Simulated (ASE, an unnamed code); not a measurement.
Mo, cell Mo48, first heated far above this temperature, then brought to it [in the run: it was liquid; mean temperature 3008 K (target 3130 K); density 8.50 g/cm³, volume +4 % from the start cell's; mean pressure -3.3 GPa against a target of 0], 3130 K. 24 frames were taken from MD with PBE in the unnamed code and computed both with PBE and with the machine-learned potential CHGNet 0.3.0 (ASE).

| Item | Value |
|---|---|
| plane-wave cutoff | 420 eV |
| k-points | one point, (1/4, 1/4, 1/4) |
| Fermi-Dirac width | 0.270 eV |
| spin | not polarised; no spin-orbit coupling |

The cell was prepared with CHGNet: 80 FIRE steps from the random lattice; melt: 1200 steps of 2.0 fs, 4396 K, NVT (Langevin); cool: 300 steps of 2.0 fs, 4396 to 3330 K, NVT (Langevin); cool: 600 steps of 2.0 fs, 3330 to 3130 K, Langevin with a Berendsen-type barostat every 10 steps; settle: 1200 steps of 2.0 fs, 3130 K, Langevin with a Berendsen-type barostat every 10 steps; hold: 300 steps, 3130 K, NVT (Langevin) at the mean cell. DFT then ran 330 Langevin steps, with the cell rescaled towards the target pressure between stages. The cell wasn't fully relaxed to the target pressure: the run's mean is -3.3 GPa. On the run's last frame a denser k-mesh moved the forces by 0.066 eV/Å rms, the static pressure by 0.01 GPa and the free energy by 1 meV/atom, which is about how far such values are converged. Warnings of the run: stress scf threshold loose, symmetry auto disabled.

Question: Is the potential accurate for this state? Give its errors.

Answer: 
| Quantity | Value |
|---|---|
| rms force component in DFT | 1.27 eV/Å |
| rms force difference, CHGNet less DFT | 0.395 eV/Å |
| relative force difference | 31 % |
| slope of CHGNet against DFT forces | 1.00 |
| rms difference of relative energies | 12.2 meV/atom |
| spread of DFT energies over the frames | 30.7 meV/atom |
| static pressure, CHGNet less DFT | -3.10 GPa |
Forces are off by 31 % of their rms size. The potential was trained on another code's PBE and PBE+U relaxation paths of database crystals (MPtrj), so part of the difference is that of settings: a denser k-mesh moves the DFT forces of one frame by 0.066 eV/Å rms and its pressure by 0.01 GPa.
